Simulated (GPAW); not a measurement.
The O K edge of atom 3 in KPdO3 (Pm-3m), with 2 Pd at 2.04 Å (linear, site symmetry 4/mmm), was computed in 2 ways: excited-electron core hole (neutral cell) and no core hole. Program and functional: GPAW, RPBE, Gaussian full width 0.9 eV up to 4 eV, rising linearly to 3.5 eV at 25 eV; cells of 5 and 10 atoms (the run without a hole in the smaller).

Each run is counted from its own lowest empty level or Fermi level and scaled to a mean of 1 over its first 20 eV.

```csv
E (eV),run 1,run 2
-2.00,0.00,0.00
-1.25,0.00,0.01
-0.50,0.20,1.46
0.25,1.30,4.10
1.00,1.14,1.45
1.75,0.85,1.04
2.50,1.21,1.59
3.25,1.13,1.47
4.00,0.18,0.79
4.75,0.00,0.03
5.50,0.00,0.00
6.25,0.02,0.01
7.00,0.11,0.04
7.75,0.34,0.15
8.50,0.91,0.42
9.25,1.73,0.93
10.00,2.04,1.36
10.75,1.86,1.50
11.50,1.61,1.51
12.25,1.55,1.32
13.00,1.75,1.27
13.75,1.89,1.43
14.50,1.74,1.56
15.25,1.49,1.54
16.00,1.17,1.36
16.75,0.79,0.99
17.50,0.53,0.64
18.25,0.45,0.45
19.00,0.50,0.41
19.75,0.64,0.45
20.50,0.83,0.56
21.25,1.06,0.72
22.00,1.23,0.88
22.75,1.26,0.98
23.50,1.13,0.96
24.25,0.88,0.82
25.00,0.63,0.61
25.75,0.45,0.43
26.50,0.40,0.33
27.25,0.45,0.32
28.00,0.57,0.38
28.75,0.72,0.47
29.50,0.88,0.57
30.25,1.03,0.66
31.00,1.16,0.74
31.75,1.26,0.79
```

Question: Which run is which?

Run 1: excited-electron core hole (neutral cell) (area from −2 to 6 eV 4.5, main maxima 0.6 eV (1.52), 2.9 eV (1.30), 10.0 eV (2.04) and 13.7 eV (1.89)). Run 2: no core hole (area from −2 to 6 eV 9.0, main maxima 0.1 eV (4.37), 2.7 eV (1.60), 11.2 eV (1.53) and 14.8 eV (1.57)). With each curve scaled to its own mean, the area from −2 to 6 eV with the hole is 4.5 against 9.0, and the centre of weight from −1 to 20 eV moves by +1.9 eV (first and strongest maxima below 20 eV: 0.1 eV (4.37), 2.7 eV (1.60) and 14.8 eV (1.57) without the hole, 0.6 eV (1.52), 10.0 eV (2.04) and 13.7 eV (1.89) with it): the near-edge weight falls against the higher-lying part.

Wall times in the study that this comes from, which may hold more runs than are used here (GPAW, RPBE, KPdO3, cutoff 500 eV), all on 4 MPI ranks of Intel Xeon Platinum 8488C (Sapphire Rapids), shared host:

| run | atoms | k-mesh | spectrum's k-mesh | empty bands | core hole | wall time |
| --- | --- | --- | --- | --- | --- | --- |
| SCF | 5 | 6×6×6 | – | – | – | 12 s |
| core-level spectrum | 5 | 8×8×8 | 7×7×7 | 48 | – | 26 s |
| core-level spectrum | 10 | 6×6×6 | 7×7×7 | 93 | XCH | 2.1 min |

[Banner, clock and machine lines of the logs are left out without a mark of their own.]

[Logs are printed without paths, hosts, clocks, repeated set-up lines and the standing remarks that a program may print on its own settings, such as how far it seeks lower states.]

[Hosts, paths, dates, database ids (printed as entryN), source tags and the programs' standing remarks are cut or masked in the printed files.]

[Lists of maxima count a maximum above −3 eV only where it reaches 4 % of the highest in the window and stands out from its surroundings by 2 % of it (1.5 % where it reaches 55 %); shoulders and weaker maxima are passed over, and of the rest the first, up to two pre-edge ones and the few strongest are named.]
